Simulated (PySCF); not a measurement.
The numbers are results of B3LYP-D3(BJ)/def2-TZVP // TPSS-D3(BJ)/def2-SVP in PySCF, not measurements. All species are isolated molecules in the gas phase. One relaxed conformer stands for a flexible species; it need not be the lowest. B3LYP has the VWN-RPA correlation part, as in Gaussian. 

Reference species: [Cd(N(CH3)2)(Br)] (neutral, multiplicity 1).

The HOMO comes out as -5.89 eV and the HOMO–LUMO gap is 4.05 eV. The LUMO is -1.84 eV.

Changed species: [Cd(N(CH3)2)2] (0 of 2 N(CH3)2 replaced by Br; the reference has 1 of 2 N(CH3)2 replaced by Br).

Q: Predict the effect on the HOMO, HOMO–LUMO gap and LUMO.

A: the HOMO goes up by 0.52 eV, to -5.37 eV; the HOMO–LUMO gap rises by 0.35 eV, to 4.40 eV; the LUMO rises by 0.87 eV, to -0.97 eV.
